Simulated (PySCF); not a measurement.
Gas-phase reaction: SiH2 + 5 C4H6 (butadiene) → ethylsilane + 6 C3H4 (allene)

Computed with PySCF and rigid-rotor harmonic-oscillator thermochemistry at 1 bar. † marks an energy on the PBE0/def2-TZVP geometry and frequencies; other levels use their own. MP2 freezes the core. All species are closed-shell singlets. MP2 isn't extrapolated to the basis-set limit.

MP2/def2-SVP† gives ΔH°(298 K) = 318 kJ.

Q: What do PBE0/def2-QZVP†, MP2/def2-TZVPP†, PBE/def2-SVP give?

A: PBE0/def2-QZVP†: 241 kJ; MP2/def2-TZVPP†: 284 kJ; PBE/def2-SVP: 248 kJ. For scale, ΔH°(298 K) is 318 kJ at this level, 233 kJ at ωB97M-V/def2-TZVP†, and runs from 185 to 318 kJ over the 20 levels computed.
